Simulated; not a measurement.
# Does disorder add resistance in series? Al(111) layers with 50 % Ta

Two lengths of the disordered region are known. What area resistance does the third give?

How it was computed: unnamed code, plane waves with PAW datasets at their recommended cutoffs (420 eV for most), Fermi-Dirac smearing; ballistic transmission by layer matching. The area resistance is RA = A (h/2e²)(1/T − 1/N), with T the zone-mean transmission per spin and N the lead's channels, both averaged over a few energies near the Fermi level; for magnets each spin is taken apart, with h/e², and the two conduct in parallel. Lateral cell 2x2, PBE, a fresh random draw for each length.

The runs, with one result withheld:

```
length (Å)  channels N  RA (fΩ m²)
      9.35       5.477        1.94
      18.7       5.490        3.54
      28.0       5.490           ?
```

**Estimate by hand.**

Ohm's law makes RA linear in the length: the slope is (3.54 − 1.94)/(18.7 − 9.35) = 0.171 fΩ m² per Å, or 171 µΩ cm. Then 3.54 + 0.171 × 9.35. Predicted: 5.14 fΩ m².

Check against the run:

4.18 fΩ m², so the prediction is 23 % too high. The three lengths together give 120 µΩ cm. Single draws scatter; these runs don't part the causes of the miss, and leave the question open.

Caveats: The scatterers repeat sideways with the small cell. The slope is a raw one; a model of isotropic scattering puts it 1.00 times the bulk value over these lengths. Atoms sit unrelaxed on the host's lattice, and the pair may not mix at random in practice. Spin-orbit coupling is left out, which matters for Ta.

Measured cost of this study's runs, whether or not they are used above (SCF and transmission, PBE, k-mesh 5×5×1, cutoff 420 eV), all on 4 threads of Arm Neoverse V2, shared host:

| formula | atoms | wall time |
| --- | --- | --- |
| TaAl4 | 40 | 4.7 min |
| Ta2Al5 | 56 | 8.5 min |
| TaAl2 | 72 | 11 min |

[Logs are printed without paths, hosts, clocks, repeated set-up lines and the standing remarks that a program may print on its own settings, such as how far it seeks lower states.]
